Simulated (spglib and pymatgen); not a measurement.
## Er$_{6}$Al$_{7}$Cu$_{16}$: a form to analyse

A powder of Er$_{6}$Al$_{7}$Cu$_{16}$ is cubic.

Simulated powder pattern, Cu Kα, λ = 1.54184 Å (kinematic, ideal powder, no thermal factors, no anomalous dispersion; the 18 strongest lines at most, above 1 %, up to 2θ = 90°):

```tsv
2θ (°)	I/Imax (%)
25.23	67
31.90	16
32.75	15
35.98	31
38.24	99
41.78	100
44.45	20
48.83	7.8
53.51	18
57.92	15
62.13	17
64.67	22
66.17	14
70.10	10.0
73.93	9.3
76.29	12
77.69	17
81.39	22
```

Task: What lattice and cell parameters give these lines?

Result: With 1/d² = (h² + k² + l²)/a², the values of sin²θ stand in the ratios 12 : 19 : 20 : 24 : 27 : 32 : 36 : 43 : 51 : 59 : 67 : 72 : 75 : 83 : 91 : 96 : 99 : 107. Centring F, a = 12.230 Å, b = 12.230 Å, c = 12.230 Å, α = 90.00°, β = 90.00°, γ = 90.00°. Lines: 25.23° (222), 31.90° (331), 32.75° (420), 35.98° (422), 38.24° (511)+(333), 41.78° (440), 44.45° (600)+(442), 48.83° (533), 53.51° (551)+(711), 57.92° (731)+(553), 62.13° (733), 64.67° (822)+(660), 66.17° (555)+(751), 70.10° (753)+(911), 73.93° (931), 76.29° (844), 77.69° (933)+(771), 81.39° (951)+(773). The structure behind the pattern has space group Fm-3m (No. 225); the lines alone need not fix it.

Coordinates from mp-1193693 of the Materials Project (computed, not measured). Worked out with spglib and pymatgen to 0.01 Å.
